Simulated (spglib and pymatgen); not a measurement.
A powder of Sc6Al16Ni7 is cubic.

Simulated powder pattern, Co Kα, λ = 1.79026 Å (kinematic, ideal powder, no thermal factors, no anomalous dispersion; the 18 strongest lines at most, above 1 %, up to 2θ = 90°):

| 2θ (°) | I/Imax (%) |
|---|---|
| 28.47 | 5.2 |
| 29.77 | 18 |
| 34.50 | 21 |
| 37.71 | 12 |
| 42.60 | 20 |
| 45.32 | 40 |
| 49.60 | 100 |
| 52.03 | 12 |
| 52.83 | 8.7 |
| 58.92 | 28 |
| 69.43 | 6.5 |
| 72.76 | 9.2 |
| 77.97 | 10 |
| 79.90 | 3.5 |
| 80.54 | 8.2 |
| 83.08 | 6.2 |
| 84.98 | 7.4 |
| 85.61 | 6.1 |

Task: What lattice and cell parameters give these lines?

Result: With 1/d² = (h² + k² + l²)/a², the values of sin²θ stand in the ratios 11 : 12 : 16 : 19 : 24 : 27 : 32 : 35 : 36 : 44 : 59 : 64 : 72 : 75 : 76 : 80 : 83 : 84. Centring F, a = 12.0730 Å, b = 12.0730 Å, c = 12.0730 Å, α = 90.00°, β = 90.00°, γ = 90.00°. Lines: 28.47° (311), 29.77° (222), 34.50° (400), 37.71° (331), 42.60° (422), 45.32° (333)+(511), 49.60° (440), 52.03° (531), 52.83° (600)+(442), 58.92° (622), 69.43° (731)+(553), 72.76° (800), 77.97° (822)+(660), 79.90° (555)+(751), 80.54° (662), 83.08° (840), 84.98° (753)+(911), 85.61° (842). The structure behind the pattern has space group Fm-3m (No. 225); the lines alone need not fix it.

The structure is the DFT-relaxed one (GGA, GGA+U or r2SCAN) of Materials Project entry mp-1194264. Analysis: spglib and pymatgen, 0.01 Å.
